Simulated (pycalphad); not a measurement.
Source of the numbers: pycalphad with the COST 507 light-alloy database (1999); pressure 1 atm. These are 1990s assessments: newer ones move some temperatures and phases.

Q: How does the equilibrium phase assembly of Al-0.3043Zn-51.78Sn (wt.%) change on cooling from 1100 K to 360 K?

A: 
```csv
T (K),phases above,phases below
869.9,liquid,fcc + liquid
501.2,fcc + liquid,bct (Sn) + fcc + liquid
500.6,bct (Sn) + fcc + liquid,bct (Sn) + fcc
```
Changes were sought between steps of 20 K, so a narrower field can be missed.
